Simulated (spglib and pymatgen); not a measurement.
Space group Imma (No. 74); a = 7.1182 Å, b = 7.3434 Å, c = 7.3046 Å, α = 90.00°, β = 90.00°, γ = 90.00°

```json
[
 {"atom": "Bi", "site": "4e", "symmetry": "mm2", "x": "0.0000", "y": "0.2500", "z": "0.7435"},
 {"atom": "Bi", "site": "4c", "symmetry": ".2/m.", "x": "0.2500", "y": "0.2500", "z": "0.2500"},
 {"atom": "O", "site": "8i", "symmetry": ".m.", "x": "0.2428", "y": "0.7500", "z": "0.0568"},
 {"atom": "O", "site": "8h", "symmetry": "m..", "x": "0.0000", "y": "0.0598", "z": "0.2586"}
]
```

In the conventional cell, repeated periodically, the Bi atom at (0.2500, 0.2500, 0.2500) of the first cell is removed; no atom relaxes.

Which space group has the crystal after this change?

Monoclinic, point group 2/m (order 4, from 8), Pearson symbol mP23. Geometry alone; nothing is said of energy. Sites in one of the equivalent settings:

Space group P2/m (No. 10); a = 7.118 Å, b = 7.343 Å, c = 7.305 Å, α = β = γ = 90.00°

| atom | site | symmetry | x | y | z |
|---|---|---|---|---|---|
| Bi | 2m | m | 0.2500 | 0.0000 | 0.5065 |
| Bi | 1d | 2/m | 0.5000 | 0.0000 | 0.0000 |
| O | 2n | m | 0.0072 | 0.5000 | 0.1932 |
| O | 2m | m | 0.0072 | 0.0000 | 0.3068 |
| O | 4o | 1 | 0.7500 | 0.1902 | 0.0086 |
| Bi | 2n | m | 0.7500 | 0.5000 | 0.0065 |
| Bi | 1f | 2/m | 0.0000 | 0.5000 | 0.5000 |
| Bi | 1h | 2/m | 0.5000 | 0.5000 | 0.5000 |
| O | 2m | m | 0.4928 | 0.0000 | 0.3068 |
| O | 2n | m | 0.4928 | 0.5000 | 0.1932 |
| O | 4o | 1 | 0.2500 | 0.3098 | 0.5086 |

Coordinates from mp-1041597 of the Materials Project (computed, not measured). (spglib and pymatgen; tolerance 0.01 Å.)
